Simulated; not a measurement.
Substrate model: Si(100) surface of dimers buckled in the p(2x2) pattern, one row of 4 dimers, 5 layers, bottom layer H-capped and fixed; cell 7.7 x 15.3 Å; Cl adsorbed; about 6 Å thick over the host's atoms, 24 atoms held; the lower dihydride is canted and the layers over it are shifted sideways by a few tenths of an Å, alike in all states. These are PBE-D3(BJ) (plane waves to 420 eV, PAW) values and carry that method's errors. k mesh 2 x 1 x 1. The slab states are spin-polarised. A thicker slab, a larger cell or a denser mesh can move such energies by a tenth of an eV or more. Electronic energies at 0 K: ends relaxed, saddle points by climbing-image NEB or a search from the band's top, no zero-point energy. The saddle order is not shown. The ends were relaxed from one prepared geometry each.

Consider this step: Cl moves from one Si to another (interdimer, along the row).

Start:

| atom | x (Å) | y (Å) | z (Å) |
|---|---|---|---|
| Si(7) | 4.694 | 6.308 | 6.420 |
| Si(28) | 1.762 | 8.323 | 7.579 |
| Si(29) | 1.997 | 12.179 | 7.178 |
| Si(30) | 4.164 | 8.312 | 7.542 |
| Si(31) | 4.227 | 12.128 | 7.891 |
| Si(34) | 4.685 | 10.310 | 6.413 |
| Si(35) | 4.697 | 13.943 | 6.416 |
| Cl(56) | 4.940 | 8.291 | 9.487 |

End:

```
atom    x (Å)   y (Å)  z (Å)
------  -----  ------  -----
Si(7)   4.694   6.266  6.427
Si(28)  1.531   8.303  7.887
Si(29)  1.646  12.143  7.379
Si(30)  3.756   8.267  7.168
Si(31)  4.010  12.150  7.553
Si(34)  4.701  10.243  6.364
Si(35)  4.698  14.050  6.352
Cl(56)  4.741  12.131  9.510
```

Problem. Give the geometry at the top of the path.

Solution. 
```
atom    x (Å)  y (Å)  z (Å)
------  -----  -----  -----
Si(7)    4.71   6.39   6.57
Si(28)   1.46   8.35   7.98
Si(29)   1.58  12.11   7.42
Si(30)   3.79   8.46   7.42
Si(31)   3.91  11.94   7.30
Si(34)   4.65  10.14   6.05
Si(35)   4.75  14.01   6.48
Cl(56)   4.34  10.15   9.17
```
It lies 1.16 eV over the start.

The cell's magnetic moment is 1.0 μB at the start and 1.0 μB at the end.
